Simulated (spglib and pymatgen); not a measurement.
## Y8In3Co: a form to analyse

```cif
data_Co2In6Y16
_chemical_formula_sum 'Y16 In6 Co2'
_space_group_name_H-M_alt 'P63mc'
_space_group_IT_number 186
_space_group_name_Hall 'P 6c -2c'
_cell_length_a 10.38572
_cell_length_b 10.38572
_cell_length_c 7.07828
_cell_angle_alpha 90.000
_cell_angle_beta 90.000
_cell_angle_gamma 120.000
loop_
_atom_site_label
_atom_site_type_symbol
_atom_site_symmetry_multiplicity
_atom_site_Wyckoff_symbol
_atom_site_fract_x
_atom_site_fract_y
_atom_site_fract_z
_atom_site_occupancy
Y1 Y 6 c 0.07119 0.53560 0.48217 1
Y2 Y 6 c 0.35421 0.17711 0.27523 1
Y3 Y 2 b 0.33333 0.66667 0.09376 1
Y4 Y 2 a 0.00000 0.00000 0.49606 1
In1 In 6 c 0.16336 0.32673 0.23436 1
Co1 Co 2 b 0.66667 0.33333 0.20719 1
```

Problem. List the strongest reflections for Ag Kα radiation (λ = 0.560885 Å).

Solution. Simulated powder pattern, Ag Kα, λ = 0.560885 Å (kinematic, ideal powder, no thermal factors, no anomalous dispersion; the 30 strongest lines at most, above 1 %, up to 2θ = 30°):

| 2θ (°) | I/Imax (%) | hkl |
|---|---|---|
| 9.09 | 5.4 | (0002) |
| 10.50 | 26 | (2 1 -3 1) |
| 11.01 | 18 | (1 1 -2 2) |
| 11.57 | 96 | (2 0 -2 2) |
| 11.66 | 14 | (3 0 -3 1) |
| 12.40 | 100 | (2 2 -4 0) |
| 14.08 | 6.8 | (3 0 -3 2) |
| 15.40 | 18 | (2 2 -4 2) |
| 15.43 | 9.8 | (2 0 -2 3) |
| 16.99 | 21 | (4 0 -4 2) |
| 18.24 | 8.7 | (0004) |
| 18.51 | 6.6 | (5 0 -5 1) |
| 18.81 | 10 | (4 1 -5 2) |
| 18.99 | 4.8 | (4 2 -6 0) |
| 19.84 | 5.8 | (4 0 -4 3) |
| 20.78 | 8.3 | (3 3 -6 2) |
| 20.80 | 11 | (3 2 -5 3) |
| 21.09 | 15 | (4 2 -6 2) |
| 21.56 | 13 | (6 0 -6 0) |
| 22.11 | 20 | (2 2 -4 4) |
| 22.92 | 5.9 | (5 2 -7 1) |
| 23.44 | 9.7 | (6 0 -6 2) |
| 23.47 | 5.2 | (4 2 -6 3) |
| 23.97 | 6.5 | (2 0 -2 5) |
| 24.95 | 7.4 | (4 4 -8 0) |
| 26.61 | 6.9 | (4 4 -8 2) |
| 28.39 | 5.0 | (6 0 -6 4) |
| 28.45 | 5.5 | (2 0 -2 6) |
| 28.76 | 5.0 | (7 1 -8 2) |
| 29.88 | 6.9 | (4 2 -6 5) |

The structure is the DFT-relaxed one (GGA, GGA+U or r2SCAN) of Materials Project entry mp-1192970. Worked out with spglib and pymatgen to 0.01 Å.
